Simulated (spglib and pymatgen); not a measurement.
ZnAs2: a form to analyse

```cif
data_As16Zn8
_chemical_formula_sum 'Zn8 As16'
_space_group_name_H-M_alt 'P21/c'
_space_group_IT_number 14
_space_group_name_Hall '-P 2ybc'
_cell_length_a 9.26330
_cell_length_b 7.69436
_cell_length_c 8.02387
_cell_angle_alpha 90.000
_cell_angle_beta 102.501
_cell_angle_gamma 90.000
loop_
_atom_site_label
_atom_site_type_symbol
_atom_site_symmetry_multiplicity
_atom_site_Wyckoff_symbol
_atom_site_fract_x
_atom_site_fract_y
_atom_site_fract_z
_atom_site_occupancy
Zn1 Zn 4 e 0.08179 0.74947 0.39479 1
Zn2 Zn 4 e 0.38906 0.10120 0.22244 1
As1 As 4 e 0.38522 0.42453 0.21918 1
As2 As 4 e 0.23798 0.01261 0.43246 1
As3 As 4 e 0.24340 0.49142 0.43612 1
As4 As 4 e 0.06672 0.25539 0.39208 1
```

### Question
Which lines does a powder of this crystal give with neutron radiation (λ = 1.5401 Å)?

### Answer
Simulated powder pattern, neutron, λ = 1.5401 Å (kinematic, ideal powder, no thermal factors, coherent scattering alone; the 30 strongest lines at most, above 1 %, up to 2θ = 90°):

| 2θ (°) | d (Å) | I/Imax (%) | hkl |
|---|---|---|---|
| 15.10 | 5.860 | 13 | (110) |
| 25.13 | 3.540 | 41 | (120) |
| 26.66 | 3.340 | 100 | (-2 0 2)+(102) |
| 30.47 | 2.930 | 52 | (220) |
| 40.93 | 2.203 | 50 | (-3 2 2)+(222) |
| 45.15 | 2.006 | 47 | (-1 0 4) |
| 48.04 | 1.892 | 90 | (322)+(-4 2 2) |
| 48.32 | 1.882 | 17 | (140) |
| 49.05 | 1.855 | 27 | (-3 3 2)+(232) |
| 50.75 | 1.797 | 47 | (-5 0 2)+(402) |
| 52.36 | 1.745 | 21 | (-2 2 4)+(024) |
| 52.97 | 1.727 | 33 | (-1 4 2)+(042) |
| 55.03 | 1.667 | 19 | (142)+(-2 4 2) |
| 55.45 | 1.655 | 36 | (124)+(-3 2 4) |
| 56.13 | 1.637 | 13 | (520) |
| 61.45 | 1.507 | 17 | (600) |
| 68.27 | 1.372 | 20 | (044)+(-2 4 4) |
| 72.29 | 1.306 | 18 | (-3 0 6)+(006) |
| 77.24 | 1.234 | 13 | (260) |
| 78.37 | 1.219 | 14 | (-1 6 2)+(062) |
| 79.44 | 1.205 | 12 | (-7 0 4) |
| 80.38 | 1.193 | 30 | (542)+(-6 4 2) |
| 80.44 | 1.193 | 18 | (-4 2 6)+(126) |
| 81.21 | 1.183 | 13 | (-5 4 4)+(344) |
| 83.42 | 1.157 | 23 | (262)+(-3 6 2) |
| 85.46 | 1.135 | 21 | (226) |
| 85.47 | 1.135 | 19 | (-5 2 6) |
| 86.22 | 1.127 | 13 | (-4 3 6)+(136) |
| 87.31 | 1.115 | 17 | (460) |
| 89.27 | 1.096 | 17 | (-2 4 6)+(-1 4 6) |

Structure: Materials Project mp-7262, relaxed with DFT. Analysis: spglib and pymatgen, 0.01 Å.
